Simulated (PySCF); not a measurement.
Gas-phase reaction: 2 HPO2 + 3 PH2 = 5 P + 4 H2O

Computed with PySCF and rigid-rotor harmonic-oscillator thermochemistry at 1 bar. † marks an energy on the PBE0/def2-TZVP geometry and frequencies; other levels use their own. MP2 freezes the core. Open shells (unrestricted): PH2 (multiplicity 2), P (multiplicity 4); the rest are closed-shell singlets. B3LYP is the form with VWN-RPA correlation. HPO2, PH2: computed as isolated molecules; such fragments, hydroxides, amides, oligomers or adducts are transient or little studied in the gas. MP2 isn't extrapolated to the basis-set limit.

| level | ΔH°(298 K), kJ |
|---|---|
| B3LYP/def2-TZVP† | 1230 |
| BLYP/def2-TZVP† | (withheld) |
| M06-2X/def2-TZVP† | (withheld) |
| MP2/def2-TZVPP† | 1033 |
| PBE/def2-TZVP† | (withheld) |
| PBE0/def2-TZVP | 1181 |
| r2SCAN/def2-TZVP† | 1222 |
| LDA/def2-TZVP† | (withheld) |
| ωB97M-V/def2-TZVP† | 1266 |
| ωB97X-V/def2-TZVP† | 1294 |

Fill in the missing entries.


- BLYP/def2-TZVP†, ΔH°(298 K), kJ: 1275
- M06-2X/def2-TZVP†, ΔH°(298 K), kJ: 1230
- PBE/def2-TZVP†, ΔH°(298 K), kJ: 1270
- LDA/def2-TZVP†, ΔH°(298 K), kJ: 1502
